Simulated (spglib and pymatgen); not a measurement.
**CsV$_{3}$(TeO$_{6}$)$_{2}$ structure problem**

The cell below is in an arbitrary setting: basis, origin, orientation and order of atoms are not standard.

```xyz
36
Lattice="-9.1386 -7.6535 -7.1920 -7.1730 0.7531 0.9537 -5.6895 -3.6303 -12.1765" Properties=species:S:1:pos:R:3 pbc="T T T"
Cs    -4.1778    -1.3348    -3.4477
Cs   -14.3908   -10.2585   -17.7176
O     -6.7382    -1.6766    -5.3759
O    -10.9361    -4.1730    -7.2901
O    -10.8214    -7.0372   -10.7092
O    -14.7495    -6.4285   -12.6902
O     -7.6766    -4.7255   -10.6507
O    -12.9610    -5.4702   -10.9005
O    -10.5781    -3.7807    -4.5712
O    -11.8878    -6.6236   -13.1791
O     -1.5153    -0.8230    -1.1625
O    -10.5235    -4.3280   -10.3742
O    -17.8724    -9.4765   -17.4387
O    -17.2336    -7.3997   -14.2326
O     -6.0762    -4.2779    -5.1443
O    -18.9693    -9.4038   -14.9488
O     -4.8220    -2.7638    -7.0097
O     -7.8132    -1.1249    -2.5414
O     -8.5114    -3.5412    -6.2267
O    -16.3069    -9.7347   -15.2498
O    -15.3321    -6.6150   -10.0567
O     -6.6247    -4.7309    -7.7547
O     -9.1666    -6.2583    -8.7093
O     -6.0172    -0.3258    -0.5894
O     -9.5850    -1.2790    -5.0992
O     -9.4783    -5.5772   -12.5403
Te   -12.4519    -5.2911    -7.0572
Te   -13.5263    -6.5612   -14.1351
Te   -17.1204    -7.8799   -12.3773
Te    -8.9646    -4.4297    -9.2582
V    -11.3717    -5.6189   -11.4886
V    -16.2839    -7.1371    -8.7364
V     -6.4927    -2.9631    -6.7589
V    -14.9611    -4.9157   -11.3480
V    -17.8920    -8.3453   -15.7493
V    -10.0761    -2.9131    -5.9457
```

### Question
What is the symmetry of this crystal? Give space group, standard cell and sites.

### Answer
Hexagonal, point group 6, Pearson symbol hP36; the primitive cell holds 36 atoms. Sites, in one of the equivalent choices of origin:

Space group P6₃ (No. 173); a = b = 7.275 Å, c = 11.870 Å, α = β = 90.00°, γ = 120.00°

| atom | site | symmetry | x | y | z |
|---|---|---|---|---|---|
| Cs | 2b | 3.. | 0.3333 | 0.6667 | 0.0143 |
| V | 6c | 1 | 0.2042 | 0.3340 | 0.3352 |
| Te | 2b | 3.. | 0.6667 | 0.3333 | 0.0745 |
| Te | 2a | 3.. | 0.0000 | 0.0000 | 0.1017 |
| O | 6c | 1 | 0.4004 | 0.2122 | 0.0001 |
| O | 6c | 1 | 0.2473 | 0.1295 | 0.3671 |
| O | 6c | 1 | 0.1209 | 0.2643 | 0.1819 |
| O | 6c | 1 | 0.0850 | 0.5453 | 0.3145 |

Coordinates from mp-18398 of the Materials Project (computed, not measured). Worked out with spglib and pymatgen to 0.01 Å.
